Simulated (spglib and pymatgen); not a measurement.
Film: ZnRhF6, R-3, hexagonal axes (No. 148), a = b = 4.9847 Å, c = 13.6451 Å, α = β = 90.00°, γ = 120.00°.

Substrate: Si, Fd-3m, origin choice 1 (No. 227), a = b = c = 5.4437 Å, α = β = γ = 90.00°; face (111).

Q: Find a small coincidence cell for low-index faces of ZnRhF6 on Si (111), and its misfit.

A: This is not unique; one that fits is lattice matching after Zur and McGill, cells up to 250 Å², about 3 % in length and 1 % in angle, strain as put on the film; geometry alone, chemistry at the interface ignored.

| film face | film meshes | substrate meshes | area (Å²) | side 1 (Å) | side 2 (Å) | angle (°) | strain 1 (%) | strain 2 (%) |
|---|---|---|---|---|---|---|---|---|
| (001) | 4 | 7 | 89.8 | 10.18 | 10.18 | 60.0 | +2.2 | +2.2 |
| (100) | 3 | 16 | 205.3 | 13.33 | 15.40 | 90.0 | -2.3 | +3.0 |
| (110) | none | – | – | – | – | – | – | – |
| (012) | none | – | – | – | – | – | – | – |

Si: Structure: Materials Project mp-149, relaxed with DFT.

The structure is the DFT-relaxed one (GGA, GGA+U or r2SCAN) of Materials Project entry mp-15637. Worked out with spglib and pymatgen to 0.01 Å.
